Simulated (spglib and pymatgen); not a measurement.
# Ba2Fe2CuF14 structure problem

An unreduced description of a crystal follows.

```
Ba2Fe2CuF14
1.0
    0.64055    -9.18298    14.16451
    6.92631    -0.94760     3.02340
    3.88613    12.73146    -9.17151
Ba Cu F Fe
4 2 28 4
Direct
  0.57867   0.50840   0.41869
  0.06587   0.29760   0.16969
  0.45307   0.91040   0.05689
  0.19147   0.89560   0.53149
  0.32227   0.40300   0.79419
  0.82227   0.90300   0.79419
  0.60897   0.99810   0.68259
  0.02677   0.54370   0.97969
  0.11397   0.61330   0.23819
  0.14617   0.84690   0.66509
  0.45967   0.51500   0.13779
  0.09387   0.99080   0.28389
  0.91657   0.80670   0.23619
  0.49837   0.95910   0.92329
  0.53057   0.19270   0.35019
  0.72797   0.99930   0.35219
  0.17217   0.82090   0.19109
  0.03557   0.80790   0.90579
  0.05107   0.18200   0.93849
  0.77027   0.46280   0.15769
  0.00097   0.56950   0.45389
  0.18487   0.29100   0.45059
  0.21397   0.39310   0.78759
  0.59347   0.62400   0.64989
  0.55067   0.81520   0.30449
  0.43057   0.41290   0.80079
  0.61777   0.26230   0.60869
  0.12267   0.35320   0.88839
  0.97387   0.11080   0.66389
  0.52187   0.45280   0.69999
  0.64357   0.23650   0.13449
  0.87427   0.34320   0.43069
  0.67067   0.69520   0.92449
  0.47237   0.98510   0.39729
  0.84477   0.63590   0.18659
  0.79977   0.17010   0.40179
  0.31537   0.16530   0.15719
  0.32917   0.64070   0.43119
```

**Question.** Determine the space group and list the independent atoms.

**Answer.** Monoclinic, point group 2/m, Pearson symbol mS76; the primitive cell holds 38 atoms. Sites, in one of the equivalent choices of origin:

Space group C2/c (No. 15); a = 14.2196 Å, b = 5.4637 Å, c = 15.2137 Å, α = γ = 90.00°, β = 91.09°

```json
[
 {"atom": "Ba", "site": "8f", "symmetry": "1", "x": "0.1809", "y": "0.0564", "z": "0.1319"},
 {"atom": "Fe", "site": "8f", "symmetry": "1", "x": "0.1223", "y": "0.0147", "z": "0.3699"},
 {"atom": "Cu", "site": "4b", "symmetry": "-1", "x": "0.0000", "y": "0.5000", "z": "0.0000"},
 {"atom": "F", "site": "8f", "symmetry": "1", "x": "0.0010", "y": "0.0570", "z": "0.8477"},
 {"atom": "F", "site": "8f", "symmetry": "1", "x": "0.3661", "y": "0.2630", "z": "0.0470"},
 {"atom": "F", "site": "8f", "symmetry": "1", "x": "0.2461", "y": "0.1096", "z": "0.4155"},
 {"atom": "F", "site": "8f", "symmetry": "1", "x": "0.0591", "y": "0.4475", "z": "0.1017"},
 {"atom": "F", "site": "8f", "symmetry": "1", "x": "0.3203", "y": "0.3100", "z": "0.2181"},
 {"atom": "F", "site": "8f", "symmetry": "1", "x": "0.1247", "y": "0.2811", "z": "0.2938"},
 {"atom": "F", "site": "8f", "symmetry": "1", "x": "0.0774", "y": "0.2371", "z": "0.4810"}
]
```

Structure: Materials Project mp-1361380, relaxed with DFT. By spglib and pymatgen, symprec 0.01 Å.
